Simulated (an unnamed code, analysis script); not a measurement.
**Free-standing square Ni monolayer, spacing 2.356 Å: E(M) from dE/dM**

For a free-standing square Ni monolayer, spacing 2.356 Å, rebuild E(M) from the holding fields alone, and find where a free run should settle.

Calculated with the unnamed code; PBE, PAW set soft_1.

## 1. The structure

The cell holds 1 atom: 1 Ni. Cell: a = 2.356 Å, b = 2.356 Å, c = 14.000 Å, α = 90.0°, β = 90.0°, γ = 90.0°. An idealised lattice of chosen spacing, in vacuum. Vacuum lies along c.

## 2. One of the runs

File input.yaml:

```yaml
crystal:
  lattice:
    - [2.356, 0.0, 0.0]
    - [0.0, 2.356, 0.0]
    - [0.0, 0.0, 14.0]
  atoms:
    - { symbol: Ni, position: [0.0, 0.0, 0.5], spin: 0.214 }
magnetization:
  spin_polarized: true
  initial_magnetization: 0.214
  spin_locking: { lock_magnetization: hard }
kpoints:
  mp_grid: { grid: [23, 23, 1] }
hamiltonian:
  xc: pbe
  pseudopotentials: { kind: paw, paw: { folder: soft_1 } }
scf:
  occupations: { method: fermi_dirac, width: 0.1 }
  max_iter: 120
  convergence: { dr2_threshold: 1.0e-08 }
  lower_state_search: "off"
basis:
  ecutwfc: 420.0
```

Command:

```bash
dft run input.yaml --threads 1 --pin off --max-ram 2560MiB --backend cpu --events-out ev --progress --plain --runs-dir out
```

Numbers of over 12 decimals in the logs are rounded to 6 here.

Log:

```text
Engine: dft, aarch64-unknown-linux-gnu
Pseudopotentials: kind: paw
Pseudopotential: Ni, paw, valence charge 18, recommended cutoff 420 eV (normal), soft_1/Ni.paw
Functional definition: PBE
  parameter kappa = 0.804
  parameter beta = 0.066725
  exchange = pbe_x(kappa = kappa, mu = beta*pi^2/3)
  correlation = pbe_c(beta = beta)
Crystal: 1 atoms, lattice volume = 77.710 Å³
[...]
E_nonlocal   = -113.118431
  E_hartree    = 6483.795819
  E_xc         = -109.777542
  E_vxc        = -141.346201  (∫ρ·V_xc dr)
  E_paw        = -1661.697495  (= ΣΔE_a)
  E_vpaw       = -608.237836  (= ΣTr[D̂ρ^β])
  E_aug_tail   = 0.000901  (compensation charges beyond the density's cutoff)
  E_ewald      = 2299.544505
  E_smearing   = -0.117058  (= −TS)
  E_closure    = -0.000000  (closes the sum)
  Σ components = -5838.089962   (vs F -5838.089962, Δ=0.00e0)
[key lines of the parts left out:]
SCF converged after 15 iterations
Magnetization: 0.2140 μB (9.1070 up, 8.8930 down)
Free energy (F): -5838.089962 eV
Fermi energy:    -1.993723 (↑ -2.080620, ↓ -1.906826) eV
```

It took 8.4 s on 1 thread of Arm Neoverse V2, shared host; peak memory 0.36 GiB.

## 3. The table

The runs differ in the fixed total moment M alone. Energies count from a run without spin. The field is B = (E_F↑ − E_F↓)/2μB.

| M (μB a cell) | E (meV a cell) | B (T) |
| --- | --- | --- |
| 0.214 | -10.60 | -1501 |
| 0.429 | -35.95 | -2502 |
| 0.643 | -69.63 | -2729 |
| 0.857 | -95.28 | -1080 |
| 1.071 | -84.93 | 3705 |
| 1.286 | ? | 10217 |
| 1.5 | 161.93 | 15351 |

Wanted: E at M = 1.286 μB.

## 4. The relation

Moving δN electrons from the down to the up channel costs (E_F↑ − E_F↓) δN and raises M by 2 μB δN, so dE/dM = (E_F↑ − E_F↓)/2μB = B, and one tesla is 0.05788 meV per μB. Between neighbours the trapezoid rule gives ΔE ≈ ½ (B₁ + B₂) ΔM × 0.05788:

| from M | to M | ΔE by the rule (meV) | ΔE of the runs (meV) |
| --- | --- | --- | --- |
| 0.214 | 0.429 | -24.91 | -25.35 |
| 0.429 | 0.643 | -32.39 | -33.69 |
| 0.643 | 0.857 | -23.59 | -25.65 |
| 0.857 | 1.071 | 16.26 | 10.35 |
| 1.071 | 1.286 | 86.63 | ? |
| 1.286 | 1.5 | 158.36 | ? |

So E(1.286) ≈ -84.93 + ½ × (3705 + 10217) × 0.215 × 0.05788 = 1.701 meV.

## 5. Where the field vanishes

B changes sign from negative to positive between 0.857 and 1.071 μB, a minimum of E. Linear interpolation puts B = 0 at M = 0.857 + 1080 × 0.214 / 4785 = 0.905 μB.

## 6. Summary of results

```json
{"predicted energy": "1.70 meV", "computed energy": "3.48 meV", "moment at B = 0, by hand and by a free run": "0.905 and 0.932 μB"}
```

What this shows: The rule predicts 1.701 meV, and the run gave 3.479 meV; the trapezoid rule takes B as linear between the points. A free run settled at 0.932 μB, against 0.905 μB by hand. Among the visible rows the rule misses from 0.857 to 1.071 μB: there B bends sharply or the runs change branch. Only parallel starts were used; spin–orbit coupling and spin fluctuations are left out. Energies are free energies at a smearing of 0.1 eV, and with partly filled levels differences shift, at times strongly, as the smearing goes to zero. The cell was taken as built, with atoms unrelaxed. In doubt: the program's search for lower states was switched off, so a lower magnetic state than those reached may exist.

[Logs and program files are shortened in this print: banners, set-up blocks, solver, clock and traceback lines can be left out without a mark of their own.]

[Logs are printed without paths, hosts, clocks, repeated set-up lines and the standing remarks that a program may print on its own settings, such as how far it seeks lower states.]

[Hosts, paths, dates, database ids (printed as entryN), source tags and the programs' standing remarks are cut or masked in the printed files.]
